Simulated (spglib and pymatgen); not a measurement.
```
CELL_PARAMETERS angstrom
     -2.15341     4.84922     6.22579
      2.15341    -4.84922     6.22579
      2.15341     4.84922    -6.22579
ATOMIC_POSITIONS crystal
  Yb 0.50000 0.50000 0.00000
  Yb 0.20169 0.20169 0.00000
  Yb 0.79831 0.79831 0.00000
  Ga 0.08389 0.36386 0.72003
  Ga 0.91611 0.63614 0.27997
  Ga 0.64383 0.36386 0.27997
  Ga 0.35617 0.63614 0.72003
  Ga 0.79018 0.15594 0.63424
  Ga 0.20982 0.84406 0.36576
  Ga 0.52170 0.15594 0.36576
  Ga 0.47830 0.84406 0.63424
  Ga 0.00000 0.50000 0.50000
  Pd 0.82068 0.00000 0.82068
  Pd 0.17932 0.00000 0.17932
```

Problem. Compute the reciprocal basis b1, b2, b3 (a_i·b_j = 2π δ_ij).

Solution. rows in 1/Å:
```
0.0000  0.6479  0.5046
1.4589  0.0000  0.5046
1.4589  0.6479  0.0000
```

Zone volume 0.9539 Å⁻³.

Problem. How many irreducible k-points remain of a Γ-centred 12×12×12 mesh, with time reversal?

Solution. 280 of 1728.

Problem. Which high-symmetry points and path would a band plot use?

Solution. One answer among several that fit: the path of Hinuma et al. (seekpath, lattice type oI1): Γ–X, X–F_2, Σ_0–Γ, Γ–Y_0, U_0–X, Γ–R, R–W, W–S, S–Γ, Γ–T, T–W.

```json
[
 {"point": "Γ", "k1": "0.0000", "k2": "0.0000", "k3": "0.0000"},
 {"point": "X", "k1": "0.5000", "k2": "0.5000", "k3": "-0.5000"},
 {"point": "F_2", "k1": "0.2799", "k2": "0.7201", "k3": "-0.2799"},
 {"point": "Σ_0", "k1": "-0.2799", "k2": "0.2799", "k3": "0.2799"},
 {"point": "Y_0", "k1": "0.4017", "k2": "-0.4017", "k3": "0.4017"},
 {"point": "U_0", "k1": "0.5983", "k2": "0.4017", "k3": "-0.4017"},
 {"point": "R", "k1": "0.0000", "k2": "0.5000", "k3": "0.0000"},
 {"point": "W", "k1": "0.2500", "k2": "0.2500", "k3": "0.2500"},
 {"point": "S", "k1": "0.5000", "k2": "0.0000", "k3": "0.0000"},
 {"point": "T", "k1": "0.0000", "k2": "0.0000", "k3": "0.5000"}
]
```

Structure: Materials Project mp-1104297, relaxed with DFT. Worked out with spglib and pymatgen to 0.01 Å.
